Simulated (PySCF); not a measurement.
Gas-phase reaction: 2 SnF4 + S2 → 2 SnS + 4 F2

Method: PySCF energies plus ideal-gas RRHO corrections (1 bar). † marks an energy on the PBE0/def2-TZVP geometry and frequencies; other levels use their own. MP2 freezes the core. Open shells (unrestricted): S2 (multiplicity 3); the rest are closed-shell singlets. B3LYP is the form with VWN-RPA correlation. Sn: scalar-relativistic def2 core potential, no spin-orbit coupling. MP2 isn't extrapolated to the basis-set limit; its ΔH°(298 K) is 2272.3 kJ in def2-SVP and 2306.7 kJ in def2-TZVPP. The harmonic model lacks anharmonicity and excited electronic states, which grow with temperature; levels with a mode under 35 cm⁻¹ are left out.

ΔH° and ΔS° at 298 K: B3LYP/def2-TZVP† 2169 kJ, 418 J/K; BLYP/def2-TZVP† 2064 kJ, 418 J/K; M06-2X/def2-TZVP† 2381 kJ, 418 J/K; MP2/def2-SVP† 2272 kJ, 418 J/K; MP2/def2-TZVPP† 2307 kJ, 418 J/K; PBE/def2-SVP 1972 kJ, 410 J/K.

### Question
With the heat capacities included, give log10 K (1 bar) at 600, 1200, 1600, 1800, 2500 K from B3LYP/def2-TZVP†, BLYP/def2-TZVP†, M06-2X/def2-TZVP†, MP2/def2-SVP†, MP2/def2-TZVPP†, PBE/def2-SVP.

### Answer
| T (K) | B3LYP/def2-TZVP† | BLYP/def2-TZVP† | M06-2X/def2-TZVP† | MP2/def2-SVP† | MP2/def2-TZVPP† | PBE/def2-SVP |
|---|---|---|---|---|---|---|
| 600 | -167.2 | -158.1 | -185.7 | -176.2 | -179.2 | -150.5 |
| 1200 | -73.5 | -68.9 | -82.7 | -78.0 | -79.5 | -65.3 |
| 1600 | -50.2 | -46.8 | -57.1 | -53.6 | -54.7 | -44.1 |
| 1800 | -42.5 | -39.4 | -48.6 | -45.5 | -46.5 | -37.1 |
| 2500 | -25.3 | -23.1 | -29.7 | -27.4 | -28.2 | -21.5 |
